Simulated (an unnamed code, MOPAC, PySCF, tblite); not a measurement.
Potential energy curve for SH, doublet.

Methods: GFN2-xTB, 300 K electronic temperature (tblite); UHF/aug-cc-pVDZ (unnamed code); UMP2 = unnamed code with MP2 on UHF/aug-cc-pVDZ, frozen core; UCCSD = CCSD on UHF/aug-cc-pVDZ, frozen core in the unnamed code; UCCSD(T) = CCSD(T) on UHF/aug-cc-pVDZ, frozen core (unnamed code); CASSCF(7,5)/aug-cc-pVDZ (unnamed code); MRCISD+Q = FIC MRCISD+Q on CASSCF(7,5)/aug-cc-pVDZ, frozen core (unnamed code); NEVPT2 = SC NEVPT2 on CASSCF(7,5)/aug-cc-pVDZ, frozen core run with the unnamed code; NEVPT4(SD) = FIC NEVPT4(SD) on CASSCF(7,5)/aug-cc-pVDZ, frozen core run with the unnamed code; UCCSDT = CCSDT on UHF/aug-cc-pVDZ, frozen core run with the unnamed code; UCCSDT(Q) = CCSDT(Q) on UHF/aug-cc-pVDZ, frozen core run with the unnamed code; UKS-BLYP = unnamed code with unrestricted BLYP/aug-cc-pVDZ; UKS-CAM-B3LYP = unnamed code with unrestricted CAM-B3LYP/aug-cc-pVDZ; UKS-PBE = unnamed code with unrestricted PBE/aug-cc-pVDZ; PM3, unrestricted, heats of formation (MOPAC); UKS-B3LYP/6-31G* = unrestricted B3LYP/6-31G*, spherical d in PySCF; UHF/3-21G = PySCF 2.14.0 with unrestricted Hartree-Fock/3-21G; UKS-BP86/6-31G* = PySCF with unrestricted BP86/6-31G*, spherical d; UHF/LANL2DZ = PySCF with unrestricted Hartree-Fock/LANL2DZ, with its core potentials past Ne.

Minimum and curvature come from a quartic fit to the scan points round the minimum, the wavenumber from the most abundant isotopes. The energy at the longest distance isn't given for restricted levels, nor where a curve turns over.

```csv
method,R at the minimum / Å,force constant / mdyn Å⁻¹,E(5.31 Å) − E(min) / kcal/mol,harmonic wavenumber / cm⁻¹
GFN2-xTB,1.330,3.46,100.1,2450
UHF,1.343,4.62,59.0,2830
UMP2,1.353,4.33,78.1,2740
UCCSD,1.359,4.15,79.5,2680
UCCSD(T),1.361,4.09,80.4,2670
"CASSCF(7,5)",1.367,3.84,70.9,2580
MRCISD+Q,1.361,4.08,80.2,2660
NEVPT2,1.363,3.99,78.5,2630
NEVPT4(SD),1.361,4.06,80.0,2650
UCCSDT,1.361,4.08,80.5,2660
UCCSDT(Q),1.361,4.07,80.5,2660
UKS-BLYP,1.373,3.77,85.8,2560
UKS-CAM-B3LYP,1.357,4.17,85.9,2690
UKS-PBE,1.371,3.90,86.3,2600
PM3,1.297,1.77,80.9,1750
UKS-B3LYP/6-31G*,1.355,4.09,93.4,2660
UHF/3-21G,1.358,3.83,44.5,2580
UKS-BP86/6-31G*,1.366,3.86,87.8,2590
UHF/LANL2DZ,1.363,4.00,44.4,2640
```

The unrestricted determinant behind UHF, UMP2, UCCSD, UCCSD(T), UCCSDT, UCCSDT(Q), UHF/3-21G, UHF/LANL2DZ is spin-contaminated at 1.80 to 5.31 Å (<S²> up to 1.8, against 0.75 for a pure doublet). The unrestricted determinant behind UKS-BLYP, UKS-CAM-B3LYP, UKS-PBE, UKS-B3LYP/6-31G* is spin-contaminated at 2.24 to 5.31 Å (<S²> up to 1.8, against 0.75 for a pure doublet). The unrestricted determinant behind UKS-BP86/6-31G* is spin-contaminated at 2.42 to 5.31 Å (<S²> up to 1.8, against 0.75 for a pure doublet).
